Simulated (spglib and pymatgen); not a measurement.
Total pair distribution g(r) of the ideal crystal, all pairs weighted alike, broadened by a Gaussian of σ = 0.08 Å:

```
r (Å)  g(r)
-----  ----
1.7    0.00
1.8    0.06
1.9    0.93
2.0    3.27
2.1    3.11
2.2    0.86
2.3    0.38
2.4    1.89
2.5    2.83
2.6    1.21
2.7    0.24
2.8    0.30
2.9    0.46
3.0    0.86
3.1    1.05
3.2    0.82
3.3    0.45
3.4    0.59
3.5    1.02
3.6    0.87
3.7    1.02
3.8    1.60
3.9    1.59
4.0    0.77
4.1    0.69
4.2    1.19
4.3    1.60
4.4    1.01
4.5    0.43
4.6    0.62
4.7    0.73
4.8    1.06
4.9    1.41
5.0    1.16
5.1    1.10
5.2    1.01
5.3    0.68
5.4    0.90
5.5    0.92
5.6    0.83
5.7    0.82
5.8    0.75
5.9    1.48
6.0    1.84
```

Problem. Which structure gives this pair distribution?
(A) Nd2Co3Ge5, C2/c (No. 15), a = 11.3011 Å, b = 11.9251 Å, c = 5.8501 Å, α = γ = 90.00°, β = 120.04°
(B) Nd(Co2B)6, R-3m, hexagonal axes (No. 166), a = b = 9.3872 Å, c = 7.3835 Å, α = β = 90.00°, γ = 120.00°
(C) Nd(CoB)4, P4₂/n, origin choice 1 (No. 86), a = b = 7.0230 Å, c = 3.7691 Å, α = β = γ = 90.00°
(D) Nd(BRh)4, P4₂/nmc, origin choice 1 (No. 137), a = b = 5.3764 Å, c = 7.5500 Å, α = β = γ = 90.00°

Solution. B, Nd(Co2B)6, R-3m, hexagonal axes (No. 166), a = b = 9.3872 Å, c = 7.3835 Å, α = β = 90.00°, γ = 120.00°

Other candidates: Nd2Co3Ge5, DFT-relaxed, Materials Project mp-1186251; Nd(BRh)4, DFT-relaxed, Materials Project mp-973480; Nd(CoB)4, DFT-relaxed, Materials Project mp-581471.

The structure is the DFT-relaxed one (GGA, GGA+U or r2SCAN) of Materials Project entry mp-1105815. Analysis: spglib and pymatgen, 0.01 Å.
